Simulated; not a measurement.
Breaking a bond: GaH, singlet.

- CASSCF(4,5)/cc-pVDZ
- RCCSD = CCSD on RHF/cc-pVDZ, cores with 3d frozen

The active space was taken from AVAS on the full valence shells. The lowest solution found at each distance is kept, so the active orbitals can change their character along the curve. Natural occupation numbers of the active orbitals and the T1 diagnostic of RCCSD:

```
R / Å               occupations     T1
-----  ------------------------  -----
1.25   1.99 1.88 0.06 0.06 0.01  0.011
1.34   1.99 1.89 0.06 0.06 0.01  0.011
1.44   1.98 1.89 0.05 0.05 0.02  0.011
1.53   1.98 1.89 0.05 0.05 0.02  0.011
1.57   1.98 1.89 0.05 0.05 0.02  0.011
1.63   1.98 1.89 0.05 0.05 0.02  0.012
1.68   1.98 1.90 0.05 0.05 0.03  0.012
1.72   1.98 1.90 0.05 0.05 0.03  0.012
1.78   1.97 1.90 0.05 0.05 0.03  0.013
1.81   1.97 1.90 0.05 0.05 0.03  0.013
1.92   1.96 1.90 0.05 0.05 0.04  0.015
2.07   1.95 1.90 0.05 0.05 0.05  0.018
2.27   1.94 1.89 0.08 0.04 0.04  0.024
2.54   1.93 1.87 0.12 0.04 0.04  0.036
2.77   1.93 1.83 0.16 0.04 0.04  0.051
2.99   1.92 1.78 0.22 0.04 0.04  0.068
3.39   1.93 1.64 0.36 0.04 0.04      —
3.65   1.93 1.53 0.47 0.04 0.04      —
```

Dashes: no converged value, or the column stops at the first point that the program doubted or that broke a chosen test of continuity, which isn't proof of a fault.

The T1 diagnostic of CCSD on the restricted reference of RCCSD exceeds 0.045 at 2.77 to 6.65 Å.
